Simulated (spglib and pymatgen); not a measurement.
Here is the system:

```yaml
crystal:
  lattice:
    - [5.54568, 0.00000, 0.00000]
    - [0.00000, 4.46077, 0.00000]
    - [-0.05098, 0.00000, 7.12375]
  atoms:
    - { symbol: Tb, position: [0.64183, 0.00000, 0.68460] }
    - { symbol: Tb, position: [0.85494, 0.00000, 0.18215] }
    - { symbol: Tb, position: [0.36429, 0.50000, 0.31132] }
    - { symbol: Tb, position: [0.14008, 0.50000, 0.82224] }
    - { symbol: Cu, position: [0.13456, 0.00000, 0.53637] }
    - { symbol: Pt, position: [0.33893, 0.00000, 0.04587] }
    - { symbol: Pt, position: [0.87006, 0.50000, 0.46527] }
    - { symbol: Pt, position: [0.65530, 0.50000, 0.95219] }
```

Q: What is the symmetry of this crystal? Give space group, standard cell and sites.

A: Monoclinic, point group m, Pearson symbol mP8; the primitive cell holds 8 atoms. Sites, in one of the equivalent choices of origin:

Space group Pm (No. 6); a = 5.5457 Å, b = 4.4608 Å, c = 7.1239 Å, α = γ = 90.00°, β = 90.41°

```csv
atom,site,symmetry,x,y,z
Tb,1a,m,0.6418,0.0000,0.6846
Tb,1a,m,0.8549,0.0000,0.1822
Tb,1b,m,0.3643,0.5000,0.3113
Tb,1b,m,0.1401,0.5000,0.8222
Cu,1a,m,0.1346,0.0000,0.5364
Pt,1a,m,0.3389,0.0000,0.0459
Pt,1b,m,0.8701,0.5000,0.4653
Pt,1b,m,0.6553,0.5000,0.9522
```

Structure: Materials Project mp-1217627, relaxed with DFT. (spglib and pymatgen; tolerance 0.01 Å.)
